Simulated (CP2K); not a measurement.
Band structure of Lu2AlSi2 (P1, 5 atoms in the cell).

```
Lu2AlSi2
1.0
    5.44216     0.00000     0.00000
    1.09368     5.33113     0.00000
   -2.58134    -3.50730     3.26384
Lu Al Si
2 1 2
Cartesian
  2.69222  -0.68040   1.60501
  1.14746   2.58073   1.68121
  0.00879  -0.07546  -0.02514
  0.09069  -0.10920   2.57162
  3.96983   1.93200   0.69500
```

Method: LDA (Pade form), GPW, DZVP-MOLOPT-SR-GTH basis, GTH-PADE potentials (GTH_POTENTIALS) run with CP2K 2026.2.

Settings: CUTOFF = 500 Ry; REL_CUTOFF = 40 Ry; SMEAR/METHOD = GAUSSIAN; SIGMA = 0.05 eV; KPOINTS/SCHEME = MONKHORST-PACK 4 5 5; GAMMA_CENTERED = T; XC_FUNCTIONAL = PADE; Lu/BASIS_SET = DZVP-MOLOPT-SR-GTH-q25; Lu/POTENTIAL = GTH-PADE-q25; Al/BASIS_SET = DZVP-MOLOPT-SR-GTH-q3; Al/POTENTIAL = GTH-PADE-q3; Si/BASIS_SET = DZVP-MOLOPT-SR-GTH-q4; Si/POTENTIAL = GTH-PADE-q4; METHOD = GPW.

The starting cell comes from a database of computed structures (which also holds hypothetical and non-ambient phases and stackings), without a prior relaxation at this level. Its atoms were displaced at random from the sites of space group no. 71. Spin-orbit coupling is off. Values carry the incompleteness of an atom-centred basis.

Levels in eV from the Fermi level, bands 28 to 33:
| point | 28 | 29 | 30 | 31 | 32 | 33 |
|---|---|---|---|---|---|---|
| Γ | -1.67 | -1.17 | -0.77 | -0.73 | 1.06 | 3.03 |
| X | -2.73 | -1.19 | -1.07 | -0.59 | 2.30 | 2.44 |
| L | -2.73 | -1.50 | -0.45 | -0.16 | 1.76 | 1.93 |
| T | -2.04 | -0.96 | -0.77 | -0.43 | 1.58 | 1.75 |
| W | -1.58 | -1.15 | -0.73 | -0.42 | 0.81 | 1.64 |
| R | -2.58 | -1.93 | -1.36 | -1.17 | 2.47 | 2.88 |
| X1 | -2.73 | -1.19 | -1.07 | -0.59 | 2.30 | 2.44 |
| Z | -1.45 | -0.70 | 0.68 | 0.91 | 1.33 | 1.42 |
| Y | -1.30 | -1.02 | -0.96 | 0.79 | 1.46 | 1.95 |
| S | -1.85 | -1.68 | -0.20 | -0.14 | 0.19 | 1.75 |

Bands cross the Fermi level along this path, so the cell is metallic at this level.

Higher empty bands are left out: an atom-centred basis made for the valence describes them poorly.
